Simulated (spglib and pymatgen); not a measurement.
# Tb3(Si3Ru)4: one structure

This cell was written in a non-standard basis with a shifted origin.

```cif
data_Ru8Si24Tb6
_chemical_formula_sum 'Ru8 Si24 Tb6'
_space_group_name_H-M_alt 'P 1'
_space_group_IT_number 1
_cell_length_a 18.53306
_cell_length_b 10.12178
_cell_length_c 11.51835
_cell_angle_alpha 106.526
_cell_angle_beta 90.000
_cell_angle_gamma 23.723
loop_
_space_group_symop_operation_xyz
  'x, y, z'
loop_
_atom_site_label
_atom_site_type_symbol
_atom_site_fract_x
_atom_site_fract_y
_atom_site_fract_z
_atom_site_occupancy
Ru1 Ru 0.39590 0.68464 0.36227 1
Ru2 Ru 0.39590 0.68464 0.86227 1
Ru3 Ru 0.06510 0.68444 0.48937 1
Ru4 Ru 0.81070 0.19324 0.98937 1
Ru5 Ru 0.73410 0.68464 0.36227 1
Ru6 Ru 0.31930 0.17604 0.73517 1
Ru7 Ru 0.06490 0.68484 0.23517 1
Ru8 Ru 0.73410 0.68464 0.86227 1
Si1 Si 0.72580 0.12884 0.35527 1
Si2 Si 0.71180 0.15684 0.86927 1
Si3 Si 0.26960 0.68464 0.86227 1
Si4 Si 0.39830 0.01804 0.19567 1
Si5 Si 0.26960 0.68464 0.36227 1
Si6 Si 0.06490 0.68484 0.69567 1
Si7 Si 0.18400 0.21244 0.85527 1
Si8 Si 0.86040 0.68464 0.86227 1
Si9 Si 0.40450 0.23984 0.13377 1
Si10 Si 0.41670 0.21544 0.63377 1
Si11 Si 0.17030 0.23984 0.13377 1
Si12 Si 0.40420 0.24044 0.36927 1
Si13 Si 0.73170 0.35124 0.52887 1
Si14 Si 0.72550 0.12944 0.59077 1
Si15 Si 0.95970 0.12944 0.59077 1
Si16 Si 0.96000 0.12884 0.35527 1
Si17 Si 0.94750 0.15384 0.09077 1
Si18 Si 0.94600 0.15684 0.86927 1
Si19 Si 0.18250 0.21544 0.63377 1
Si20 Si 0.17000 0.24044 0.36927 1
Si21 Si 0.41820 0.21244 0.85527 1
Si22 Si 0.86040 0.68464 0.36227 1
Si23 Si 0.06510 0.68444 0.02887 1
Si24 Si 0.71330 0.15384 0.09077 1
Tb1 Tb 0.56500 0.68464 0.86227 1
Tb2 Tb 0.31140 0.69184 0.11227 1
Tb3 Tb 0.81140 0.69184 0.11227 1
Tb4 Tb 0.56500 0.68464 0.36227 1
Tb5 Tb 0.31860 0.67744 0.61227 1
Tb6 Tb 0.81860 0.67744 0.61227 1
```

**Question.** Reduce this cell to its standard setting and name the space group.

**Answer.** Orthorhombic, point group mmm, Pearson symbol oS76; the primitive cell holds 38 atoms. Sites, in one of the equivalent choices of origin:

Space group Cmce (No. 64); a = 18.533 Å, b = 8.144 Å, c = 8.145 Å, α = 90.00°, β = 90.00°, γ = 90.00°

```tsv
atom	site	symmetry	x	y	z
Tb	4a	2/m..	0.0000	0.0000	0.0000
Tb	8e	.2.	0.2500	0.2536	0.2500
Si	8d	2..	0.2954	0.0000	0.0000
Si	8f	m..	0.0000	0.3333	0.1666
Si	16g	1	0.1171	0.0061	0.2715
Si	16g	1	0.3829	0.2291	0.0070
Ru	8d	2..	0.1691	0.0000	0.0000
Ru	8f	m..	0.0000	0.1272	0.3729
```

The structure is the DFT-relaxed one (GGA, GGA+U or r2SCAN) of Materials Project entry mp-1197099. (spglib and pymatgen; tolerance 0.01 Å.)
